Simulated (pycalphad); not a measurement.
CALPHAD calculation (pycalphad, COST 507 light-alloy database (1999)), 1 atm. The database dates from 1999; later assessments differ in places, in temperatures and in the compounds included. Phase fractions are per mole of atoms.

Q: Give the equilibrium state of Al-8.89Cu-7.64Mg (at.%) at 327 °C.

A: FCC_A1, fraction 0.668, with 0.32 Cu, 0.81 Mg at.%; SPHASE, fraction 0.284, with 25.0 Cu, 25.0 Mg at.%; ALCU_THETA, fraction 0.048, with 33.1 Cu, no Mg at.%.

Q: Give the equilibrium state of Al-8.89Cu-7.64Mg (at.%) at 527 °C.

A: LIQUID, fraction 0.633, with 13.0 Cu, 10.3 Mg at.%; FCC_A1, fraction 0.367, with 1.8 Cu, 3.0 Mg at.%.

Database names, with the compositions (at.%) that they take in these runs: SPHASE: Al 50 Cu 25 Mg 25; ALCU_THETA: Al 67 Cu 32. FCC_A1 is fcc. An entry "none" or "no" means that the model of the phase leaves that element out.
